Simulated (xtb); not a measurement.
C3H10N2Si, SMILES NC/C=N/C[SiH3]. All values are semi-empirical tight-binding results from xtb (GFN2-xTB unless named), good for trends rather than for accurate numbers. Geometry optimised at GFN2-xTB. The structure was generated by enumeration; whether it is a known compound was not checked. One conformer was computed; it need not be the lowest.

Optimised geometry:

Bonds (Å): N1–C2 1.458, N1–H7 1.015, N1–H8 1.014, C2–C3 1.495, C2–H9 1.101, C2–H10 1.097, C3–N4 1.256, C3–H11 1.099, N4–C5 1.421, C5–Si6 1.914, C5–H12 1.101, C5–H13 1.092, Si6–H14 1.465, Si6–H15 1.460, Si6–H16 1.464. Angles (°): C2–N1–H7 110.0, C2–N1–H8 110.3, H7–N1–H8 107.7, N1–C2–C3 109.7, N1–C2–H9 114.5, N1–C2–H10 107.3, C3–C2–H9 108.7, C3–C2–H10 108.3, H9–C2–H10 108.2, C2–C3–N4 121.3, C2–C3–H11 115.1, N4–C3–H11 123.5, C3–N4–C5 120.9, N4–C5–Si6 107.7, N4–C5–H12 112.9, N4–C5–H13 107.7, Si6–C5–H12 110.8, Si6–C5–H13 109.0, H12–C5–H13 108.5, C5–Si6–H14 107.7, C5–Si6–H15 109.1, C5–Si6–H16 108.5, H14–Si6–H15 111.0, H14–Si6–H16 110.1, H15–Si6–H16 110.5.

Q: Estimate the properties. (The exact figures need the calculation; the answer reports its results.)

A: 
The orbital gap is 3.74 eV and the dipole moment is 0.37 D. The zero-point energy is 78.2 kcal/mol, the G − E(el) at 298.15 K (modified RRHO) comes out as 57.1 kcal/mol and the static polarisability (D4 model) is 83.7 bohr³. The solvation energy, GFN2-xTB/ALPB(water) is -3.5 kcal/mol. The solvation energy, GFN2-xTB/ALPB(chcl3) is -6.6 kcal/mol.

Q: Give the atomic charges and the Wiberg bond orders between heavy atoms. (The exact figures need the calculation; the answer reports its results.)

A: charges (e) N1 -0.34, C2 0.02, C3 0.07, N4 -0.25, C5 -0.07, Si6 0.45, H7 0.14, H8 0.14, H9 0.03, H10 0.05, H11 0.00, H12 -0.01, H13 0.03, H14 -0.09, H15 -0.08, H16 -0.09. Bond orders N1–C2 1.02, C2–C3 1.01, C3–N4 1.89, N4–C5 1.07, C5–Si6 0.83.
